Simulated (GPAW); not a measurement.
Troubleshooting GPAW: a failed run on Mo (P-1, 2 atoms in the cell). The aim is a self-consistent single point with DFT PBE, plane waves, GPAW PAW datasets PBE (gpaw-data 1.0.1).

Cell that was meant: a = 2.8117 Å, b = 2.8117 Å, c = 4.5651 Å, α = 90.00°, β = 90.00°, γ = 120.00°.

Part of the input:

```python
                    [-1.405868, 2.435035, 0.000000],
                    [0.000000, 0.000000, 4.565117]],
              scaled_positions=[[0.329238, 0.662917, 0.255499],
                                [0.670762, 0.337083, 0.744501]])

calc = GPAW(mode={'name': 'pw', 'ecut': 450},
            xc='PBE',
```

Log, with long lists cut:

```
Input parameters:
  convergence: {density: 1e-05}
  kpts: {gamma: True,
         size: (8, 8, 5)}
  maxiter: 150
  mode: {ecut: 450,
         name: pw}
  nbands: -6
  occupations: {name: methfessel-paxton,
                order: 0,
                width: 0.272}
  symmetry: {symmorphic: False,
             tolerance: 0.0005}
  xc: PBE

species:
  Mo:
    name: Molybdenum
    Z: 42.0
    valence: 14
    core: 28
    charge: 0.0
    file: Mo.PBE.gz

    # Using partial waves for Mo as LCAO basis

Reference energy: -220268.145263  # eV

Spin-paired calculation

Convergence criteria:
 Maximum [total energy] change in last 3 cyles: 0.0005 eV / valence electron
 Maximum integral of absolute [dens]ity change: 1e-05 electrons / valence electron
 Maximum integral of absolute [eigenst]ate change: 4e-08 eV^2 / valence electron
 Maximum number of scf [iter]ations: 150

Traceback (most recent call last):
   [... frames left out ...]
ValueError: K-points can only be used with PBCs!
```

Q: Read the log: what does the program object to, and what is the fix?

A: The fault is periodic boundary conditions left out; here the program stops on it instead of giving results. To fix it, switch periodicity on. The program stopped before any SCF iteration.

An input that runs soundly differs in these lines (not the only fix; some lines may just follow from the change or write a value another way):
```diff
-                                [0.670762, 0.337083, 0.744501]])
+                                [0.670762, 0.337083, 0.744501]],
+              pbc=True)
```

With that input, the run converged in 23 iterations: free energy E − TS (from the program's reference atoms) -21.6407 eV; Fermi level (on the code's own zero) 13.16 eV; largest force (vector length) 0.650 eV/Å (DFT PBE, plane waves, GPAW PAW datasets PBE (gpaw-data 1.0.1)).

On the sound input: the starting cell was generated: these elements placed on a structure prototype, without a prior relaxation; it need not be a known phase or ordering of this composition. Its atoms were displaced at random from the sites of space group no. 194. Spin polarisation is off.
